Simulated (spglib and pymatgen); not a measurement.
Space group P6₃/mmc (No. 194); a = b = 3.963 Å, c = 19.747 Å, α = β = 90.00°, γ = 120.00°

```csv
atom,site,symmetry,x,y,z
Ho,2a,-3m.,0.0000,0.0000,0.0000
Zn,2d,-6m2,0.6667,0.3333,0.2500
Zn,4f,3m.,0.3333,0.6667,0.1285
P,4f,3m.,0.6667,0.3333,0.0839
P,2c,-6m2,0.3333,0.6667,0.2500
```

Problem. List all atoms of the conventional cell.

Solution. 14 atoms, in fractional coordinates:

```csv
atom,x,y,z
Ho,0.0000,0.0000,0.0000
Ho,0.0000,0.0000,0.5000
Zn,0.3333,0.6667,0.7500
Zn,0.6667,0.3333,0.2500
Zn,0.3333,0.6667,0.1285
Zn,0.3333,0.6667,0.3715
Zn,0.6667,0.3333,0.6285
Zn,0.6667,0.3333,0.8715
P,0.3333,0.6667,0.5839
P,0.3333,0.6667,0.9161
P,0.6667,0.3333,0.0839
P,0.6667,0.3333,0.4161
P,0.3333,0.6667,0.2500
P,0.6667,0.3333,0.7500
```

The structure is the DFT-relaxed one (GGA, GGA+U or r2SCAN) of Materials Project entry mp-1212366. By spglib and pymatgen, symprec 0.01 Å.
